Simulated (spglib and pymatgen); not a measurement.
Space group P2₁/c (No. 14); a = 6.0381 Å, b = 5.7731 Å, c = 5.8177 Å, α = 90.00°, β = 98.20°, γ = 90.00°

```json
[
 {"atom": "Bi", "site": "4e", "symmetry": "1", "x": "0.6998", "y": "0.4806", "z": "0.2894"},
 {"atom": "O", "site": "4e", "symmetry": "1", "x": "0.4694", "y": "0.2525", "z": "0.4896"},
 {"atom": "F", "site": "4e", "symmetry": "1", "x": "0.0608", "y": "0.6839", "z": "0.3648"}
]
```

Problem. Compute the powder pattern for Cu Kα radiation (λ = 1.54184 Å).

Solution. Simulated powder pattern, Cu Kα, λ = 1.54184 Å (kinematic, ideal powder, no thermal factors, no anomalous dispersion; the 30 strongest lines at most, above 1 %, up to 2θ = 90°):

```tsv
2θ (°)	d (Å)	I/Imax (%)	hkl
14.82	5.976	21	(100)
21.80	4.077	14	(011)
25.17	3.538	100	(-1 1 1)
27.70	3.220	99	(111)
29.90	2.988	19	(200)
30.98	2.887	28	(020)
31.06	2.879	27	(002)
32.54	2.752	13	(-1 0 2)
35.41	2.535	34	(-2 1 1)
39.13	2.302	7.5	(211)
43.60	2.076	27	(220)
44.44	2.038	27	(022)
45.53	1.992	9.1	(300)
45.54	1.992	19	(-1 2 2)
46.84	1.940	17	(202)
50.08	1.821	11	(013)
51.70	1.768	12	(-1 3 1)
51.96	1.760	13	(-3 0 2)
53.13	1.724	19	(131)
53.17	1.723	12	(311)
54.63	1.680	14	(113)
55.41	1.658	15	(-2 1 3)
56.09	1.640	11	(320)
57.22	1.610	12	(222)
58.01	1.590	7.6	(-2 3 1)
61.74	1.503	9.0	(-3 2 2)
64.19	1.451	10	(-4 1 1)
64.37	1.447	6.4	(-1 0 4)
73.60	1.287	7.1	(-2 3 3)
75.31	1.262	6.5	(313)
```

The structure is the DFT-relaxed one (GGA, GGA+U or r2SCAN) of Materials Project entry mp-753478. Worked out with spglib and pymatgen to 0.01 Å.
